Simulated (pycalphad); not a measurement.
Source of the numbers: pycalphad with the COST 507 light-alloy database (1999); pressure 1 atm. No gas phase is included, though pure Al would boil below 2777 °C. These are 1990s assessments: newer ones move some temperatures and phases. Diffusion is slow at the low end, where real alloys seldom reach equilibrium.

Molar enthalpy of W-59.3Al (at.%) in equilibrium (SER reference):

```json
[
 {"T (°C)": "2777", "H (kJ/mol)": "96.42", "phases": "liquid"},
 {"T (°C)": "2727", "H (kJ/mol)": "94.62", "phases": "liquid"},
 {"T (°C)": "2677", "H (kJ/mol)": "92.84", "phases": "liquid"},
 {"T (°C)": "2627", "H (kJ/mol)": "90.74", "phases": "liquid + bcc"},
 {"T (°C)": "2477", "H (kJ/mol)": "84.14", "phases": "liquid + bcc"},
 {"T (°C)": "2327", "H (kJ/mol)": "78.10", "phases": "liquid + bcc"},
 {"T (°C)": "2177", "H (kJ/mol)": "72.43", "phases": "liquid + bcc"},
 {"T (°C)": "2027", "H (kJ/mol)": "67.01", "phases": "liquid + bcc"},
 {"T (°C)": "1877", "H (kJ/mol)": "61.77", "phases": "liquid + bcc"},
 {"T (°C)": "1727", "H (kJ/mol)": "56.66", "phases": "liquid + bcc"},
 {"T (°C)": "1627", "H (kJ/mol)": "50.99", "phases": "AL2W + bcc"},
 {"T (°C)": "1577", "H (kJ/mol)": "49.41", "phases": "AL2W + bcc"},
 {"T (°C)": "1427", "H (kJ/mol)": "44.66", "phases": "AL2W + bcc"},
 {"T (°C)": "1277", "H (kJ/mol)": "28.10", "phases": "AL4W + bcc"},
 {"T (°C)": "1127", "H (kJ/mol)": "23.42", "phases": "AL4W + bcc"},
 {"T (°C)": "977", "H (kJ/mol)": "18.79", "phases": "AL4W + bcc"},
 {"T (°C)": "827", "H (kJ/mol)": "14.19", "phases": "AL4W + bcc"},
 {"T (°C)": "677", "H (kJ/mol)": "9.57", "phases": "AL4W + bcc"},
 {"T (°C)": "527", "H (kJ/mol)": "5.01", "phases": "AL4W + bcc"},
 {"T (°C)": "377", "H (kJ/mol)": "0.73", "phases": "AL4W + bcc"},
 {"T (°C)": "227", "H (kJ/mol)": "-3.35", "phases": "AL4W + bcc"}
]
```

Cooling from 2677 °C to 1627 °C, across the freezing range, releases 41.8 kJ/mol, or 461 J/g. The slope is 36 J/(mol K) in the liquid and 32 J/(mol K) just below the solidus, where it includes any heat of precipitation. Liquidus 2654 °C, solidus 1652 °C. Changes were sought between steps of 50 K, so a narrower field can be missed.

Database names, with the compositions (at.%) that they take in these runs: AL2W: Al 67 W 33; AL4W: Al 80 W 20.
